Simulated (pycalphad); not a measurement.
All values are pycalphad results on the COST 507 light-alloy database (1999) (1 atm), not direct measurements. These are 1990s assessments: newer ones move some temperatures and phases. Diffusion is slow at the low end, where real alloys seldom reach equilibrium.

Molar enthalpy of Mg-6.155Zn (wt.%) in equilibrium (SER reference):

```csv
T (K),H (kJ/mol),phases
1050,30.09,liquid
1000,28.36,liquid
950,26.63,liquid
925,25.76,liquid
900,23.29,liquid + hcp
850,16.74,hcp + liquid
800,14.32,hcp + liquid
750,12.48,hcp + liquid
700,10.86,hcp + liquid
675,10.11,hcp
650,9.39,hcp
600,7.97,hcp
550,6.52,hcp + MGZN
500,5.05,hcp + MGZN
450,3.63,hcp + MGZN
400,2.25,hcp + MGZN
350,0.92,hcp + MGZN
```

Cooling from 925 K to 675 K, across the freezing range, releases 15.7 kJ/mol, or 619 J/g. The slope is 35 J/(mol K) in the liquid and 29 J/(mol K) just below the solidus, where it includes any heat of precipitation. Liquidus 904 K, solidus 686 K. Changes were sought between steps of 25 K, so a narrower field can be missed.

Database names, with the compositions (at.%) that they take in these runs: MGZN: Zn 52 Mg 48.
